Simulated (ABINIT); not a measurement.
ABINIT 10.0.3, DFT, PBE, plane waves, JTH v2.0 PBE PAW: MgPt3 (from the phase in space group 221, mp-30777), 4 atoms. Basis and mesh were picked for this test and aren't claimed converged.

```
Property                                                            Value
----------------------------------------  -------------------------------
cell                                      3.93, 3.93, 3.93 Å; 90, 90, 90°
task                                                                  scf
ecut                                                                15 Ha
pawecutdg                                                           30 Ha
nband                                                                  24
k mesh (ngkpt)                                                      8×8×8
shiftk                                                              0×0×0
nstep                                                                 100
tolvrs                                                              1e-09
occopt                                                                  3
tsmear                                                           0.005 Ha
prtwf                                                                   0
prtden                                                                  0
paral_kgb                                                               1
ranks over k-points and spins (np_spkpt)                                2
ranks over bands (npband)                                               1
ranks over FFT planes (npfft)                                           1
bands a rank in one block (bandpp)                                     24
wfoptalg                                                              114
nline                                                         4 (default)
kptopt                                                        1 (default)
k-points after symmetry                                                35
bands                                                                  24
symmetry operations                                                    48
```

Settings of this run: iprcel = 0, iscf = 12, diemac = 1e+06, dielng = 1.07748; 2 ranks.

```
iteration  deltaE (Ha)     residm      nres2
---------  -----------  ---------  ---------
1           -1.448E+02  2.742E-04  9.557E+00
2            2.718E-02  4.547E-04  1.323E+00
3            9.205E-03  4.193E-05  1.098E+00
4            3.583E-03  1.088E-04  2.963E-01
5            1.297E-03  3.311E-06  1.630E-01
6            6.693E-04  6.639E-06  5.652E-02
7            2.478E-04  3.068E-07  2.582E-02
8            1.127E-04  1.904E-06  9.927E-03
9            4.339E-05  1.202E-07  4.263E-03
10           1.883E-05  5.407E-07  1.705E-03
11           7.277E-06  4.426E-08  7.164E-04
12           3.267E-06  1.571E-07  2.907E-04
13           1.169E-06  1.237E-08  1.211E-04
14           5.961E-07  4.522E-08  4.947E-05
15           1.709E-07  7.131E-09  2.050E-05
16           1.187E-07  3.177E-08  8.409E-06
17           1.778E-08  7.066E-09  3.476E-06
18           2.733E-08  3.297E-08  1.429E-06
19          -1.588E-09  3.615E-08  5.896E-07
20           7.593E-09  1.182E-08  2.426E-07
21          -2.164E-09  5.016E-07  1.000E-07
22           2.504E-09  1.521E-08  4.120E-08
23          -1.151E-09  3.788E-07  1.698E-08
24           9.320E-10  4.799E-08  6.995E-09
25          -5.200E-10  1.015E-07  2.883E-09
26           3.654E-10  8.579E-08  1.188E-09
27          -2.200E-10  6.157E-08  4.894E-10
```

It converged after 27 SCF iterations.

The cycle is slow. Which setting should be changed?

Several could match; the one computed here: iscf = 14 (12 SCF iterations) or iscf = 13 (12 SCF iterations), all else kept. With more settings changed, the fewest of all runs of this system: iscf = 17 (default), npulayit = 7 (default), diemac = 2.5, diemix = 0.7 (default) (9). The first change moves the result by: energy under 0.001 meV/atom, pressure under 0.001 GPa. Counts are of single runs.
